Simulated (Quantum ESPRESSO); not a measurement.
```xyz
14
Lattice="3.6347 0.0000 0.0000 0.0000 11.4193 0.0000 0.0000 0.0000 6.3249" Properties=species:S:1:pos:R:3 pbc="T T T"
V      0.0000     1.7001     5.7937
V      0.0000     9.7192     5.7937
V      1.8173     4.0096     0.5312
V      1.8173     7.4098     0.5312
O      0.0000     0.0000     0.0956
O      1.8173     5.7097     6.2293
O      0.0000     1.5969     4.1938
O      0.0000     9.8225     4.1938
O      1.8173     4.1128     2.1311
O      1.8173     7.3065     2.1311
O      1.8173     2.0738     6.2703
O      1.8173     9.3456     6.2703
O      0.0000     3.6359     0.0546
O      0.0000     7.7834     0.0546
```
Geometry: a computed entry of the Materials Project; it was not checked against measured cells. It is V2O5 in Pmmn; whether this form has been observed was not checked. Stability against distortions was not tested. Forces on the atoms reach 0.91 eV/Å at this level. The run has no spin polarisation.

A lattice sum over point charges, one formal value an element (V +5, O -2), with no Sternheimer factor, costs far less than a self-consistent run. Taken along the main axis of each site's self-consistent tensor, it gives:

```tsv
site	V along that axis, point charges (a.u.)
V (atoms 1, 2, 3, 4)	-0.076
O1 (atoms 5, 6)	-0.164
O3 (atoms 11, 12, 13, 14)	-0.233
```

**Question.** How do the values of the PAW reconstruction of the field gradient on a scalar-relativistic PBE ground state (a modified build of Quantum ESPRESSO, JTH datasets) compare?

**Answer.** 
```json
[
 {"site": "V", "Vzz, PAW (a.u.)": "-0.172", "PAW over point charges": "2.3"},
 {"site": "O1", "Vzz, PAW (a.u.)": "-0.515", "PAW over point charges": "3.1"},
 {"site": "O3", "Vzz, PAW (a.u.)": "-0.493", "PAW over point charges": "2.1"}
]
```
  Cores are frozen. Against all-electron runs on small test molecules, this scheme's |Vzz| missed by −2 to +6 % on O. V had no test against all-electron runs. Where η passes 0.9 the sign of Vzz means little.
